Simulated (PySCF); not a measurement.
Gas-phase reaction: 4 GaNH₂ = Ga₂H₆ + 2 GaH + 4 N

Computed with PySCF and rigid-rotor harmonic-oscillator thermochemistry at 1 bar. † marks an energy on the PBE0/def2-TZVP geometry and frequencies; other levels use their own. CCSD(T) freezes the core. Open shells (unrestricted): N (multiplicity 4); the rest are closed-shell singlets. B3LYP is the form with VWN-RPA correlation. Ga: all electrons, no relativistic terms. GaNH₂, Ga₂H₆, GaH: computed as isolated molecules; such fragments, hydroxides, amides, oligomers or adducts are transient or little studied in the gas. CCSD(T) isn't extrapolated to the basis-set limit.

```
level              ΔH°(298 K), kJ
-----------------  --------------
B3LYP/def2-TZVP†              ___
CCSD(T)/def2-SVP†            1819
PBE/def2-SVP                 2259
PBE/def2-TZVP†               2268
PBE0/def2-SVP†                ___
PBE0/def2-TZVP                ___
```

Problem. Complete the blanks.

Solution. 
- B3LYP/def2-TZVP†, ΔH°(298 K), kJ: 2139
- PBE0/def2-SVP†, ΔH°(298 K), kJ: 2087
- PBE0/def2-TZVP, ΔH°(298 K), kJ: 2109
